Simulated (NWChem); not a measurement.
C2H7NSi; SMILES C/N=C\[SiH3]

Program: NWChem. Coordinates come from a B3LYP/6-31G* (spherical d) optimisation.

For level PBE/def2-TZVP:

```yaml
highest occupied level (eV): -5.62
orbital gap (eV): 3.52
dipole (D): 0.94
```

Task: How do the values read with level PBE0/def2-TZVP instead?

Result: 
| Quantity | Value |
|---|---|
| highest occupied level (eV) | -7.00 |
| orbital gap (eV) | 5.93 |
| dipole (D) | 1.06 |
